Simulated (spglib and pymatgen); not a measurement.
Sr3Ca(NCl)2 in Cm

Space group Cm (No. 8); a = 14.223 Å, b = 3.851 Å, c = 6.673 Å, α = 90.00°, β = 98.97°, γ = 90.00°

```
atom  site  symmetry       x       y       z
----  ----  --------  ------  ------  ------
Sr      2a         m  0.3496  0.5000  0.6185
Sr      2a         m  0.1568  0.0000  0.3848
Sr      2a         m  0.1542  0.5000  0.8854
Ca      2a         m  0.3383  0.0000  0.1099
N       2a         m  0.2540  0.5000  0.2451
N       2a         m  0.2521  0.0000  0.7574
Cl      2a         m  0.4996  0.0000  0.4921
Cl      2a         m  0.4955  0.5000  0.0067
```

### Question
Expand the sites to the full conventional cell.

### Answer
16 atoms, in fractional coordinates:

```
atom       x       y       z
----  ------  ------  ------
Sr    0.3496  0.5000  0.6185
Sr    0.8496  0.0000  0.6185
Sr    0.1568  0.0000  0.3848
Sr    0.6568  0.5000  0.3848
Sr    0.1542  0.5000  0.8854
Sr    0.6542  0.0000  0.8854
Ca    0.3383  0.0000  0.1099
Ca    0.8383  0.5000  0.1099
N     0.2540  0.5000  0.2451
N     0.7540  0.0000  0.2451
N     0.2521  0.0000  0.7574
N     0.7521  0.5000  0.7574
Cl    0.4996  0.0000  0.4921
Cl    0.9996  0.5000  0.4921
Cl    0.4955  0.5000  0.0067
Cl    0.9955  0.0000  0.0067
```

The structure is the DFT-relaxed one (GGA, GGA+U or r2SCAN) of Materials Project entry mp-1218385. By spglib and pymatgen, symprec 0.01 Å.
